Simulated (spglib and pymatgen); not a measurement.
Rb$_{3}$CoF$_{6}$ in Fm-3m

```cif
data_Co4F24Rb12
_chemical_formula_sum 'Rb12 Co4 F24'
_space_group_name_H-M_alt 'Fm-3m'
_space_group_IT_number 225
_space_group_name_Hall '-F 4 2 3'
_cell_length_a 8.86535
_cell_length_b 8.86535
_cell_length_c 8.86535
_cell_angle_alpha 90.000
_cell_angle_beta 90.000
_cell_angle_gamma 90.000
loop_
_atom_site_label
_atom_site_type_symbol
_atom_site_symmetry_multiplicity
_atom_site_Wyckoff_symbol
_atom_site_fract_x
_atom_site_fract_y
_atom_site_fract_z
_atom_site_occupancy
Rb1 Rb 8 c 0.25000 0.25000 0.25000 1
Rb2 Rb 4 b 0.50000 0.50000 0.50000 1
Co1 Co 4 a 0.00000 0.00000 0.00000 1
F1 F 24 e 0.00000 0.00000 0.20808 1
```

**Question.** How many optical modes are there at Γ, of which symmetry, and which show in IR and Raman spectra?

**Answer.** Point group m-3m, 10 atoms in the primitive cell, 30 modes. Γ = A1g + Eg + T1g + 2T2g + 5T1u + T2u. Acoustic: T1u. IR active: 4T1u. Raman active: A1g + Eg + 2T2g. Silent: T1g + T2u. (Labels as in phonopy's character tables, standard setting.)

Coordinates from mp-1113630 of the Materials Project (computed, not measured). Worked out with spglib and pymatgen to 0.01 Å.
